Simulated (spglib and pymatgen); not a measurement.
Space group Imma (No. 74); a = 5.0284 Å, b = 5.0583 Å, c = 7.1877 Å, α = β = γ = 90.00°

| atom | site | symmetry | x | y | z |
|---|---|---|---|---|---|
| Y | 4e | mm2 | 0.0000 | 0.7500 | 0.1240 |
| Co | 4c | .2/m. | 0.2500 | 0.2500 | 0.2500 |
| Ni | 4b | 2/m.. | 0.0000 | 0.0000 | 0.5000 |

The cell is strained by -3 % along [111]; perpendicular directions and fractional coordinates are kept.

Question: What space group results, and how do the sites split?

Answer: Triclinic, point group -1 (order 2, from 8), Pearson symbol aP6. Geometry alone; nothing is said of energy. Sites in one of the equivalent settings:

Space group P-1 (No. 2); a = 4.9111 Å, b = 4.9916 Å, c = 5.0209 Å, α = 90.85°, β = 119.22°, γ = 119.03°

```json
[
 {"atom": "Y", "site": "2i", "symmetry": "1", "x": "0.2480", "y": "0.1240", "z": "0.3740"},
 {"atom": "Co", "site": "1e", "symmetry": "-1", "x": "0.5000", "y": "0.5000", "z": "0.0000"},
 {"atom": "Co", "site": "1d", "symmetry": "-1", "x": "0.5000", "y": "0.0000", "z": "0.0000"},
 {"atom": "Ni", "site": "1g", "symmetry": "-1", "x": "0.0000", "y": "0.5000", "z": "0.5000"},
 {"atom": "Ni", "site": "1c", "symmetry": "-1", "x": "0.0000", "y": "0.5000", "z": "0.0000"}
]
```

Coordinates from mp-1215957 of the Materials Project (computed, not measured). Worked out with spglib and pymatgen to 0.01 Å.
